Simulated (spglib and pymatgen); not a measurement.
A powder of LaTlCd is hexagonal.

Simulated powder pattern, Mo Kα, λ = 0.71073 Å (kinematic, ideal powder, no thermal factors, no anomalous dispersion; the 18 strongest lines at most, above 1 %, up to 2θ = 45°):

| 2θ (°) | I/Imax (%) |
|---|---|
| 10.37 | 13 |
| 10.75 | 12 |
| 14.03 | 100 |
| 16.35 | 81 |
| 19.40 | 17 |
| 20.83 | 14 |
| 21.60 | 32 |
| 26.59 | 42 |
| 27.21 | 33 |
| 28.51 | 17 |
| 32.91 | 9.2 |
| 33.04 | 11 |
| 35.58 | 17 |
| 36.06 | 14 |
| 39.38 | 12 |
| 40.66 | 9.2 |
| 43.32 | 7.5 |
| 44.20 | 8.3 |

Problem. Assign Miller indices and find the cell.

Solution. Centring P, a = 4.9986 Å, b = 4.9986 Å, c = 7.8639 Å, α = 90.00°, β = 90.00°, γ = 120.00°. Lines: 10.37° (0002), 10.75° (1 0 -1 1), 14.03° (1 0 -1 2), 16.35° (1 1 -2 0), 19.40° (1 1 -2 2), 20.83° (0004), 21.60° (2 0 -2 2), 26.59° (1 1 -2 4), 27.21° (2 1 -3 2), 28.51° (3 0 -3 0), 32.91° (1 0 -1 6), 33.04° (2 2 -4 0), 35.58° (3 0 -3 4), 36.06° (3 1 -4 2), 39.38° (2 2 -4 4), 40.66° (2 1 -3 6), 43.32° (3 2 -5 2), 44.20° (4 1 -5 0). The structure behind the pattern has space group P6₃/mmc (No. 194); the lines alone need not fix it.

Structure: Materials Project mp-1018753, relaxed with DFT. Worked out with spglib and pymatgen to 0.01 Å.
